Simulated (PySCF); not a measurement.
Gas-phase reaction: H3SiNH2 + 2 Si ⇌ HSiNH2 + 2 SiH

Computed with PySCF (xtb for GFN2) and rigid-rotor harmonic-oscillator thermochemistry at 1 bar. † marks an energy on the PBE0/def2-TZVP geometry and frequencies; other levels use their own. CCSD(T) freezes the core. Open shells (unrestricted): Si (multiplicity 3, electronic degeneracy 9), SiH (multiplicity 2, electronic degeneracy 4); the rest are closed-shell singlets. GFN2 has no spin-polarisation term. Spin-orbit splitting is ignored; it lowers the true energy and changes the entropy of Si, SiH. B3LYP is the form with VWN-RPA correlation. H3SiNH2, HSiNH2: computed as isolated molecules; such fragments, hydroxides, amides, oligomers or adducts are transient or little studied in the gas. CCSD(T) isn't extrapolated to the basis-set limit; its ΔH°(298 K) is 10.7 kJ in def2-SVP and 3.4 kJ in def2-TZVPP. The harmonic model lacks anharmonicity and excited electronic states, which grow with temperature; levels with a mode under 35 cm⁻¹ are left out. Internal rotation in H3SiNH2, HSiNH2 is treated as a harmonic vibration of one conformer, which makes the entropy rough.

ΔH° and ΔS° at 298 K: B3LYP/def2-TZVP† -21 kJ, 41 J/K; BLYP/def2-TZVP† -38 kJ, 41 J/K; CCSD(T)/def2-SVP† 11 kJ, 41 J/K; GFN2-xTB -39 kJ, 47 J/K.

With the heat capacities included, give log10 K (1 bar) at 1200, 1400, 1600, 1800, 2000 K from B3LYP/def2-TZVP†, BLYP/def2-TZVP†, CCSD(T)/def2-SVP†, GFN2-xTB.


```json
[
 {"T (K)": "1200", "B3LYP/def2-TZVP†": "2.9", "BLYP/def2-TZVP†": "3.6", "CCSD(T)/def2-SVP†": "1.5", "GFN2-xTB": "4.0"},
 {"T (K)": "1400", "B3LYP/def2-TZVP†": "2.7", "BLYP/def2-TZVP†": "3.3", "CCSD(T)/def2-SVP†": "1.5", "GFN2-xTB": "3.7"},
 {"T (K)": "1600", "B3LYP/def2-TZVP†": "2.5", "BLYP/def2-TZVP†": "3.1", "CCSD(T)/def2-SVP†": "1.5", "GFN2-xTB": "3.5"},
 {"T (K)": "1800", "B3LYP/def2-TZVP†": "2.4", "BLYP/def2-TZVP†": "2.9", "CCSD(T)/def2-SVP†": "1.4", "GFN2-xTB": "3.3"},
 {"T (K)": "2000", "B3LYP/def2-TZVP†": "2.3", "BLYP/def2-TZVP†": "2.7", "CCSD(T)/def2-SVP†": "1.4", "GFN2-xTB": "3.1"}
]
```
